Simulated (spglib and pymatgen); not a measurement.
Simulated powder pattern, Cu Kα1, λ = 1.54056 Å (kinematic, ideal powder, no thermal factors, no anomalous dispersion; the 14 strongest lines at most, above 1 %, up to 2θ = 90°):

```tsv
2θ (°)	I/Imax (%)
23.57	13
24.32	25
24.83	12
26.94	11
27.53	55
28.45	100
31.89	14
33.98	11
34.32	18
36.78	13
44.28	11
47.39	11
49.25	22
53.00	11
```

Task: Which structure gives this pattern?
A. TlI3, Pnma (No. 62), a = 10.5437 Å, b = 6.4747 Å, c = 9.7661 Å, α = β = γ = 90.00°
B. TlF, P4/nmm, origin choice 1 (No. 129), a = b = 3.6889 Å, c = 6.2236 Å, α = β = γ = 90.00°
C. PbI2, P-3m1 (No. 164), a = b = 4.6127 Å, c = 7.2570 Å, α = β = 90.00°, γ = 120.00°
D. TlBr, Fm-3m (No. 225), a = b = c = 6.6841 Å, α = β = γ = 90.00°

Result: A, TlI3, Pnma (No. 62), a = 10.5437 Å, b = 6.4747 Å, c = 9.7661 Å, α = β = γ = 90.00°

Other candidates: TlF, DFT-relaxed, Materials Project mp-557835; TlBr, DFT-relaxed, Materials Project mp-568560; PbI2, DFT-relaxed, Materials Project mp-22893.

Coordinates from mp-28329 of the Materials Project (computed, not measured). Analysis: spglib and pymatgen, 0.01 Å.
